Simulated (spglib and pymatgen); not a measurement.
## VIr in Cmmm

Space group Cmmm (No. 65); a = 5.750 Å, b = 6.728 Å, c = 2.819 Å, α = β = γ = 90.00°

```json
[
 {"atom": "V", "site": "4g", "symmetry": "2mm", "x": "0.2970", "y": "0.0000", "z": "0.0000"},
 {"atom": "Ir", "site": "4j", "symmetry": "m2m", "x": "0.5000", "y": "0.2835", "z": "0.5000"}
]
```

All V atoms are moved by 0.15 Å along [001], the rest is kept.

Give the symmetry of the changed crystal and its independent sites.

Orthorhombic, point group mm2 (order 4, from 8), Pearson symbol oS8. Sites in one of the equivalent settings:

Space group Cmm2 (No. 35); a = 5.750 Å, b = 6.728 Å, c = 2.819 Å, α = β = γ = 90.00°

| atom | site | symmetry | x | y | z |
|---|---|---|---|---|---|
| V | 4d | .m. | 0.2970 | 0.0000 | 0.0532 |
| Ir | 4e | m.. | 0.5000 | 0.2835 | 0.5000 |

Structure: Materials Project mp-569250, relaxed with DFT. (spglib and pymatgen; tolerance 0.01 Å.)
